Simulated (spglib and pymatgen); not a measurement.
Space group P6₃/mmc (No. 194); a = 5.4665 Å, b = 5.4665 Å, c = 4.3458 Å, α = 90.00°, β = 90.00°, γ = 120.00°

| atom | site | symmetry | x | y | z |
|---|---|---|---|---|---|
| Mo | 2c | -6m2 | 0.3333 | 0.6667 | 0.2500 |
| Rh | 6h | mm2 | 0.3331 | 0.1666 | 0.2500 |

The cell is strained by +2 % along [100]; perpendicular directions and fractional coordinates are kept.

Problem. Which space group has the crystal after this change?

Solution. Orthorhombic, point group mmm (order 8, from 24), Pearson symbol oS16. (No energy is implied.) Sites in one of the equivalent settings:

Space group Cmcm (No. 63); a = 5.5758 Å, b = 9.4682 Å, c = 4.3458 Å, α = 90.00°, β = 90.00°, γ = 90.00°

```csv
atom,site,symmetry,x,y,z
Mo,4c,m2m,0.0000,0.3333,0.2500
Rh,4c,m2m,0.0000,0.1666,0.7500
Rh,8g,..m,0.2498,0.0833,0.2500
```

The structure is the DFT-relaxed one (GGA, GGA+U or r2SCAN) of Materials Project entry mp-30787. By spglib and pymatgen, symprec 0.01 Å.
